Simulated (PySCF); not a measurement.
Gas-phase reaction: SbF5 + 5 CH = SbF3 + CH3 + 2 C2HF

Method: PySCF energies plus ideal-gas RRHO corrections (1 bar). † marks an energy on the PBE0/def2-TZVP geometry and frequencies; other levels use their own. Open shells (unrestricted): CH (multiplicity 2, electronic degeneracy 4), CH3 (multiplicity 2); the rest are closed-shell singlets. Spin-orbit splitting is ignored; it lowers the true energy and changes the entropy of CH. B3LYP is the form with VWN-RPA correlation. Sb: scalar-relativistic def2 core potential, no spin-orbit coupling. The harmonic model lacks anharmonicity and excited electronic states, which grow with temperature; levels with a mode under 35 cm⁻¹ are left out. Soft modes under 120 cm⁻¹ make the harmonic entropy rough for SbF5. Warning, spin contamination: CH (B3LYP/def2-TZVP†, BLYP/def2-TZVP†, M06-2X/def2-TZVP†, PBE/def2-SVP, PBE0/def2-QZVP†, PBE0/def2-TZVP, r2SCAN/def2-TZVP†, LDA/def2-TZVP†, ωB97M-V/def2-TZVP†).

```csv
level,"ΔE electronic, kJ","ΔH°(298 K), kJ","ΔS°(298 K), J/K","ΔG°(1200 K), kJ"
B3LYP/def2-TZVP†,-2286,-2216,-305,-1833
BLYP/def2-TZVP†,-2306,-2236,-305,-1853
M06-2X/def2-TZVP†,-2291,-2221,-305,-1838
PBE/def2-SVP,-2513,-2445,-308,-2057
PBE0/def2-QZVP†,-2337,-2268,-305,-1884
PBE0/def2-TZVP,-2348,-2278,-305,-1894
r2SCAN/def2-TZVP†,-2310,-2240,-305,-1856
LDA/def2-TZVP†,-2727,-2658,-305,-2274
ωB97M-V/def2-TZVP†,-2284,-2215,-305,-1831
```
ΔH° is lowest at LDA/def2-TZVP† and highest at ωB97M-V/def2-TZVP†. No reference value is set beside these.
